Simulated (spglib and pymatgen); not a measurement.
Dy₅P₁₂Ru₁₉: a form to analyse

A powder of Dy5P12Ru19 is hexagonal.

Simulated powder pattern, Ag Kα, λ = 0.560885 Å (kinematic, ideal powder, no thermal factors, no anomalous dispersion; the 18 strongest lines at most, above 1 %, up to 2θ = 30°):

```csv
2θ (°),I/Imax (%)
10.35,16
11.33,6.0
13.16,100
13.50,26
13.71,12
14.96,6.5
16.26,24
16.67,8.9
17.04,6.1
17.98,16
19.31,6.3
19.98,6.3
21.33,7.1
23.37,6.5
24.12,9.0
24.33,13
25.95,8.0
26.66,13
```

Q: Index the lines and give the lattice centring and cell parameters.

A: Centring P, a = b = 12.437 Å, c = 3.965 Å, α = β = 90.00°, γ = 120.00°. Lines: 10.35° (2 2 -4 0), 11.33° (2 1 -3 1), 13.16° (2 2 -4 1), 13.50° (3 1 -4 1), 13.71° (4 1 -5 0), 14.96° (5 0 -5 0), 16.26° (0002), 16.67° (5 1 -6 0), 17.04° (5 0 -5 1), 17.98° (6 0 -6 0), 19.31° (2 2 -4 2), 19.98° (4 3 -7 1), 21.33° (4 1 -5 2), 23.37° (5 1 -6 2), 24.12° (7 1 -8 1), 24.33° (6 0 -6 2), 25.95° (7 2 -9 1), 26.66° (2 2 -4 3). The structure behind the pattern has space group P-62m (No. 189); the lines alone need not fix it.

The structure is the DFT-relaxed one (GGA, GGA+U or r2SCAN) of Materials Project entry mp-8760. Analysis: spglib and pymatgen, 0.01 Å.
